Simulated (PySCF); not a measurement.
Gas-phase reaction: 2 ZrOCl2 + O2 + 4 H = 2 ZrCl2(OH)2

Method: PySCF energies plus ideal-gas RRHO corrections (1 bar). † marks an energy on the PBE0/def2-TZVP geometry and frequencies. CCSD(T) freezes the core. Open shells (unrestricted): O2 (multiplicity 3), H (multiplicity 2); the rest are closed-shell singlets. B3LYP is the form with VWN-RPA correlation. Zr: scalar-relativistic def2 core potential, no spin-orbit coupling. ZrOCl2, ZrCl2(OH)2: computed as isolated molecules; such fragments, hydroxides, amides, oligomers or adducts are transient or little studied in the gas. CCSD(T) isn't extrapolated to the basis-set limit; its ΔH°(298 K) is -1844.3 kJ in def2-SVP and -1885.1 kJ in def2-TZVPP. The harmonic model lacks anharmonicity and excited electronic states, which grow with temperature; levels with a mode under 35 cm⁻¹ are left out. Soft modes under 120 cm⁻¹ make the harmonic entropy rough for ZrOCl2, ZrCl2(OH)2. Warning, large T1 diagnostic: ZrOCl2 (CCSD(T)/def2-SVP†).

ΔH° and ΔS° at 298 K: B3LYP/def2-TZVP† -1859 kJ, -562 J/K; CCSD(T)/def2-SVP† -1844 kJ, -562 J/K; CCSD(T)/def2-TZVPP† -1885 kJ, -562 J/K.

### Question
With the heat capacities included, give log10 K (1 bar) at 600, 1200, 1800, 2000, 2500 K from B3LYP/def2-TZVP†, CCSD(T)/def2-SVP†, CCSD(T)/def2-TZVPP†.

### Answer
```csv
T (K),B3LYP/def2-TZVP†,CCSD(T)/def2-SVP†,CCSD(T)/def2-TZVPP†
600,132.4,131.1,134.7
1200,51.4,50.8,52.6
1800,24.5,24.0,25.2
2000,19.1,18.7,19.8
2500,9.4,9.1,10.0
```
